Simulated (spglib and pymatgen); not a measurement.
TmFeO₃: hexagonal, a = 6.0097 Å, b = 6.0097 Å, c = 11.6169 Å, α = 90.00°, β = 90.00°, γ = 120.00°.

### Question
Give the spacings of the planes (0 2 -1) and (211) and the angle between them.

### Answer
d(0 2 -1) = 2.539 Å, d(211) = 1.940 Å, angle between normals 46.3°; both lie in the zone [3 -2 -4].

### Question
Compute d for (0 -1 3) and (1 1 -1) and their interplanar angle.

### Answer
d(0 -1 3) = 3.107 Å, d(1 1 -1) = 2.909 Å, angle between normals 134.5°; both lie in the zone [-2 3 1].

### Question
Give the spacings of the planes (211) and (-2 1 3) and the angle between them.

### Answer
d(211) = 1.940 Å, d(-2 1 3) = 2.374 Å, angle between normals 114.1°; both lie in the zone [1 -4 2].

Coordinates from mp-558400 of the Materials Project (computed, not measured). Analysis: spglib and pymatgen, 0.01 Å.
